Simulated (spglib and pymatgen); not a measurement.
## TcIr in P-6m2

Space group P-6m2 (No. 187); a = b = 2.740 Å, c = 4.355 Å, α = β = 90.00°, γ = 120.00°

| atom | site | symmetry | x | y | z |
|---|---|---|---|---|---|
| Tc | 1a | -6m2 | 0.0000 | 0.0000 | 0.0000 |
| Ir | 1d | -6m2 | 0.3333 | 0.6667 | 0.5000 |

The cell is strained by +2 % along [001]; perpendicular directions and fractional coordinates are kept.

Task: What space group results, and how do the sites split?

Result: Hexagonal, point group -6m2 (order 12, from 12), Pearson symbol hP2. (No energy is implied.) Sites in one of the equivalent settings:

Space group P-6m2 (No. 187); a = 2.740 Å, b = 2.740 Å, c = 4.443 Å, α = 90.00°, β = 90.00°, γ = 120.00°

```json
[
 {"atom": "Tc", "site": "1a", "symmetry": "-6m2", "x": "0.0000", "y": "0.0000", "z": "0.0000"},
 {"atom": "Ir", "site": "1d", "symmetry": "-6m2", "x": "0.3333", "y": "0.6667", "z": "0.5000"}
]
```

Coordinates from mp-1217409 of the Materials Project (computed, not measured). Analysis: spglib and pymatgen, 0.01 Å.
